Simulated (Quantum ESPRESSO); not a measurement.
Field gradients of K2NaYBr6 from a PBE PAW density (pw.x of a modified build of Quantum ESPRESSO, JTH datasets) with the all-electron reconstruction of Petrilli and co-workers. The input of pw.x:

```
&CONTROL
  calculation = 'scf'
  prefix = 'x'
  pseudo_dir = './pseudo'
  outdir = './out'
  tprnfor = .true.
/
&SYSTEM
  ibrav = 0
  nat = 10
  ntyp = 4
  ecutwfc = 60
  ecutrho = 240
  occupations = 'fixed'
  nbnd = 44
/
&ELECTRONS
  conv_thr = 1e-11
/
ATOMIC_SPECIES
K 39.098 K.GGA_PBE-JTH.UPF
Na 22.990 Na.GGA_PBE-JTH.UPF
Y 88.906 Y.GGA_PBE-JTH.UPF
Br 79.904 Br.GGA_PBE-JTH.UPF
CELL_PARAMETERS angstrom
    0.000000000000     5.732522650000     5.562249700000
    5.732522650000     0.000000000000     5.562249700000
    5.732522650000     5.732522650000     0.000000000000
ATOMIC_POSITIONS crystal
K      0.750000000000     0.750000000000     0.750000000000
K      0.250000000000     0.250000000000     0.250000000000
Na     0.500000000000     0.500000000000     0.500000000000
Y      0.000000000000     0.000000000000    -0.000000000000
Br     0.756486612300     0.243513387700     0.243513387700
Br     0.243513387700     0.756486612300     0.756486612300
Br     0.243513387700     0.756486612300     0.243513387700
Br     0.756486612300     0.243513387700     0.756486612300
Br     0.247575169500     0.247575169500     0.752424830500
Br     0.752424830500     0.752424830500     0.247575169500
K_POINTS automatic
4 4 4 0 0 0
```
The cell was made here from a computed Materials Project entry: strained by -2 % along the cube axis and by +1 % across it, atoms relaxed (PBE without dispersion, pw.x of Quantum ESPRESSO, symmetry kept). The parent is K2NaYBr6 in Fm-3m; whether this form has been observed was not checked. Stability against distortions was not tested. The run has no spin polarisation.

Vzz is the sum of three terms, each taken along its main axis: the smooth valence density, the ions (nucleus and frozen core) with the augmentation charges of all other spheres, and the all-electron minus smooth density in the atom's own sphere. The split hangs on the datasets.  Cores are frozen. Against all-electron runs on small test molecules, this scheme's |Vzz| missed by −5 % on Br. Na, Y had no test against all-electron runs.

```csv
site,smooth valence density,ions and other spheres,own sphere,Vzz (a.u.)
Na (atom 3),-0.033,0.031,…,…
Y (atom 4),-0.011,0.010,…,…
"Br1 (atoms 5, 6, 7, 8)",-0.176,0.198,…,…
"Br2 (atoms 9, 10)",-0.194,0.215,…,…
```

Problem. Complete the blanks.

Solution. 
- Na (atom 3), own sphere: -0.039
- Na (atom 3), Vzz (a.u.): -0.040
- Y (atom 4), own sphere: -0.127
- Y (atom 4), Vzz (a.u.): -0.128
- Br1 (atoms 5, 6, 7, 8), own sphere: 0.861
- Br1 (atoms 5, 6, 7, 8), Vzz (a.u.): 0.883
- Br2 (atoms 9, 10), own sphere: 0.820
- Br2 (atoms 9, 10), Vzz (a.u.): 0.841
